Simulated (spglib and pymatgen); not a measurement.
```cif
data_Cd3F18Rh3
_chemical_formula_sum 'Cd3 Rh3 F18'
_space_group_name_H-M_alt 'R-3 :H'
_space_group_IT_number 148
_space_group_name_Hall '-R 3'
_cell_length_a 5.11533
_cell_length_b 5.11533
_cell_length_c 14.35050
_cell_angle_alpha 90.000
_cell_angle_beta 90.000
_cell_angle_gamma 120.000
loop_
_atom_site_label
_atom_site_type_symbol
_atom_site_symmetry_multiplicity
_atom_site_Wyckoff_symbol
_atom_site_fract_x
_atom_site_fract_y
_atom_site_fract_z
_atom_site_occupancy
Cd1 Cd 3 b 0.00000 0.00000 0.50000 1
Rh1 Rh 3 a 0.00000 0.00000 0.00000 1
F1 F 18 f 0.31203 0.01536 0.07814 1
```

Can this crystal be polar, piezoelectric or chiral, and how many independent tensor components has it?


```
Item                                                                                                                  Value
------------------------  -------------------------------------------------------------------------------------------------
Point group                                                                                                              -3
Centre of inversion                                                                                                     yes
Chiral (Sohncke) group                                                                                                   no
Spontaneous polarisation                                                                                          forbidden
Dielectric tensor                                                                     2 independent; non-zero ε11, ε22, ε33
Piezoelectric tensor                                                                                               all zero
Elastic tensor            7 independent; non-zero C11, C12, C13, C14, C15, C22, C23, C24, C25, C33, C44, C46, C55, C56, C66
```

(Cartesian frame: a along x, b in the xy plane; Voigt indices.)

The structure is the DFT-relaxed one (GGA, GGA+U or r2SCAN) of Materials Project entry mp-15638. Analysis: spglib and pymatgen, 0.01 Å.
